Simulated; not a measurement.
## Worked example: self-consistent single point of the (001) slab of Cu (cut from a parent of space group no. 225; 6 atoms in the cell) in the unnamed code

Computed with PBE, PAW files (plane waves; the unnamed code).

The input file:

Input for a build of the unnamed code from before 0.2:
```yaml
crystal:
  lattice:
    - [2.558463, 0.000000, 0.000000]
    - [-2.558463, 2.558463, 0.000000]
    - [0.000000, 0.000000, 20.943600]
  atoms:
    - { symbol: Cu, position_ang: [0.000000, 0.000000, 7.788694] }
    - { symbol: Cu, position_ang: [-1.279232, 1.279232, 6.000006] }
    - { symbol: Cu, position_ang: [0.000000, 0.000000, 11.366196] }
    - { symbol: Cu, position_ang: [-1.279232, 1.279232, 9.577508] }
    - { symbol: Cu, position_ang: [0.000000, 0.000000, 14.943594] }
    - { symbol: Cu, position_ang: [-1.279232, 1.279232, 13.154906] }
kpoints:
  mp_grid: { grid: [12, 12, 1] }
hamiltonian:
  xc: pbe
  pseudopotentials: { paw: { folder: ./paw }, kind: paw }
scf:
  occupations: { method: fermi_dirac, width: 0.136 eV }
output:
  forces: true
  eigenvalues: true
  stress: true
```

The program printed (abridged):

```
WARN the atoms were moved onto the symmetric positions of the space group found under crystal.symmetry.tolerance 1.0e-5 (fractional …
WARN basis.ecutwfc = 420 eV, the default
scf.n_bands auto-derived: 70 (N_el = 114.0; filled up to band 57; 69 by the electrons, moments and atoms)
Pseudopotentials: kind: paw
Pseudopotential: Cu, paw, valence charge 19
Crystal: 6 atoms, lattice volume = 137.091 Å³
Basis set: ecut = 420 eV, 2697 PW (Γ), exchange–correlation on 36×50×288 points (8 copies of the dense FFT grid, shifted against one another)
Bands: 70, of which v1, the nominal top of the filled ones, is band 57 counted from 1 (56 counted from 0)
Symmetry: 16 space group operations
Space group: P4/nmm (ITA 129), of the structure as read, at distance tolerance 5.2e-5 Å
k-points: 28 of 144
Initial density: superposition of atomic densities (neutral atoms: chi_scale 0, normalization atom)
Initial wavefunctions: pseudopotential atomic-orbital guess
Eigensolver: davidson
Functional: x = pbe(κ = 0.804, μ = 0.2195149727645171), c = pbe(β = 0.06672455060314922)
SCF iter   1: F=—  HF=-39754.927134 eV  |F-HF|=—  |Δ(HF+E_count)|=         —  Δρ=1.83e-1  dr2=2.78e1  ethr=3.10e-3  ⟨swp⟩=6.8  Hψ=7841  notcnv=0  defer=36
all-band conjugate gradients solve this SCF's bands
preconditioner: auto → LDOS
SCF iter   2: F=—  HF=-39788.700065 eV  |F-HF|=—  |Δ(HF+E_count)|=    3.38e1  Δρ=3.85e-1  dr2=1.19e2  ethr=3.10e-3  ⟨swp⟩=4.0  Hψ=6587  notcnv=0  defer=95  recentre
SCF iter   3: F=—  HF=-39750.242674 eV  |F-HF|=—  |Δ(HF+E_count)|=    3.85e1  Δρ=4.30e-2  dr2=1.67e0  ethr=3.10e-3  ⟨swp⟩=4.0  Hψ=5369  notcnv=0  defer=118
SCF iter   4: F=—  HF=-39749.977422 eV  |F-HF|=—  |Δ(HF+E_count)|=   2.65e-1  Δρ=1.75e-2  dr2=2.33e-1  ethr=1.47e-3  ⟨swp⟩=2.2  Hψ=3393  notcnv=0  defer=111
SCF iter   5: F=—  HF=-39749.930154 eV  |F-HF|=—  |Δ(HF+E_count)|=   4.73e-2  Δρ=4.31e-3  dr2=1.58e-2  ethr=2.04e-4  ⟨swp⟩=2.0  Hψ=3169  notcnv=0  defer=112
SCF iter   6: F=—  HF=-39749.933187 eV  |F-HF|=—  |Δ(HF+E_count)|=   3.03e-3  Δρ=9.23e-4  dr2=1.14e-3  ethr=1.38e-5  ⟨swp⟩=2.0  Hψ=2891  notcnv=0  defer=112
SCF iter   7: F=—  HF=-39749.934197 eV  |F-HF|=—  |Δ(HF+E_count)|=   1.01e-3  Δρ=4.29e-4  dr2=1.82e-4  ethr=1.00e-6  ⟨swp⟩=2.0  Hψ=2898  notcnv=0  defer=112
SCF iter   8: F=—  HF=-39749.934192 eV  |F-HF|=—  |Δ(HF+E_count)|=   5.31e-6  Δρ=2.71e-4  dr2=7.70e-5  ethr=1.60e-7  ⟨swp⟩=2.0  Hψ=2735  notcnv=0  defer=112
SCF iter   9: F=—  HF=-39749.934180 eV  |F-HF|=—  |Δ(HF+E_count)|=   1.19e-5  Δρ=5.66e-5  dr2=7.74e-6  ethr=6.76e-8  ⟨swp⟩=2.0  Hψ=2537  notcnv=0  defer=113
SCF iter  10: F=—  HF=-39749.934183 eV  |F-HF|=—  |Δ(HF+E_count)|=   2.88e-6  Δρ=2.93e-5  dr2=6.44e-7  ethr=6.79e-9  ⟨swp⟩=2.0  Hψ=2765  notcnv=0  defer=113
SCF iter  11: F=—  HF=-39749.934183 eV  |F-HF|=—  |Δ(HF+E_count)|=   4.28e-7  Δρ=1.06e-5  dr2=1.17e-7  ethr=8.77e-11  ⟨swp⟩=13.0  Hψ=9904  notcnv=0
SCF iter  12: F=-39749.934183 eV  HF=-39749.934183 eV  |F-HF|=1.82e-10  |Δ(HF+E_count)|=   2.20e-8  Δρ=2.14e-6  dr2=7.24e-9  ethr=8.77e-11  ⟨swp⟩=6.6  Hψ=7089  notcnv=0
SCF 1 converged in 12 iterations: F = -39749.934183 eV  dr2 = 7.24e-9
SCF converged after 12 iterations
Free energy (F): -39749.934183 eV
Harris-Foulkes:  -39749.934183 eV  (|F-HF|=1.82e-10)
Internal energy: -39749.815860 eV  (E = F + TS)
E sigma→0 (E₀):  -39749.875022 eV
Entropy (-TS):   -0.118324 eV (-19.721 meV/atom)
Fermi energy:    6.303566 eV
--- Per-component energies (eV) ---
  E_band       = -3332.639630
  E_kinetic    = 1568.713100
  E_local      = -179365.242048  (includes V_loc(G=0)·N_el)
  E_nonlocal   = 5348.575429
  E_hartree    = 87054.000662
  E_xc         = -411.005230
  E_vxc        = -530.447507  (∫ρ·V_xc dr)
  E_paw        = -10897.388727  (= ΣΔE_a)
  E_vpaw       = -4462.240085  (= ΣTr[D̂ρ^β])
  E_aug_tail   = 0.005815  (compensation charges beyond the density's cutoff)
  E_ewald      = 56952.525139
  E_smearing   = -0.118324  (= −TS)
  E_closure    = -0.000000  (closes the sum)
  Σ components = -39749.934183   (vs F -39749.934183, Δ=0.00e0)
--- Forces (eV/Å), atoms counted from 1 ---
  atom   1  Cu     0.00000000     0.00000000    -0.23208169
  atom   2  Cu     0.00000000    -0.00000000     0.07593277
  atom   3  Cu     0.00000000    -0.00000000    -0.00376753
  atom   4  Cu     0.00000000    -0.00000000     0.00376753
  atom   5  Cu     0.00000000     0.00000000    -0.07593277
  atom   6  Cu     0.00000000     0.00000000     0.23208169
  max |Σ_I F_I| component: 3.64e-27 eV/Å
--- Stress (GPa, compression-positive) ---
       -0.667537       0.000000       0.000000
        0.000000      -0.667537       0.000000
        0.000000       0.000000       0.653241
  P = ⅓ Tr σ = -0.2273 GPa (-2.273 kbar)
  The stress holds the Pulay correction. Without it, at fixed plane waves, as pw.x and ABINIT print it: P = -0.2936 GPa
--- Band table (eV; the first three rows and the last of 28) ---
  k-point 0: bands = ["-106.2954", "-106.2910", "-106.2847", "-106.2791", "-105.8162", "-105.8162", "-63.7035", "-63.6772", "-63.6474", "-63.6474", "-63.6444", "-63.6382", "-63.6382", "-63.6243", "-63.6243", "-63.6175", "-63.6114", "-63.6114", [...]
  k-point 1: bands = ["-106.2948", "-106.2906", "-106.2845", "-106.2791", "-105.8159", "-105.8158", "-63.7022", "-63.6781", "-63.6503", "-63.6499", "-63.6465", "-63.6377", "-63.6367", "-63.6296", "-63.6242", "-63.6162", "-63.6146", "-63.6117", [...]
  k-point 2: bands = ["-106.2932", "-106.2894", "-106.2840", "-106.2791", "-105.8150", "-105.8150", "-63.6988", "-63.6819", "-63.6614", "-63.6572", "-63.6439", "-63.6396", "-63.6383", "-63.6362", "-63.6240", "-63.6212", "-63.6167", "-63.6127", [...]
  k-point 27: bands = ["-106.2789", "-106.2789", "-106.2776", "-106.2776", "-105.8069", "-105.8069", "-63.7065", "-63.7065", "-63.6922", "-63.6922", "-63.6719", "-63.6719", "-63.6536", "-63.6536", "-63.6509", "-63.6509", "-63.6494", "-63.6494", [...]
```

The run converged in 12 iterations.

The starting cell comes from a database of computed structures (which also holds hypothetical and non-ambient phases and stackings), without a prior relaxation at this level. The slab is cut from that crystal, and its faces are unrelaxed. Its lattice was rescaled in the plane by a random factor within 2.5 % of one. Spin polarisation is off.

Cost on one core of a shared machine: roughly 30 s.
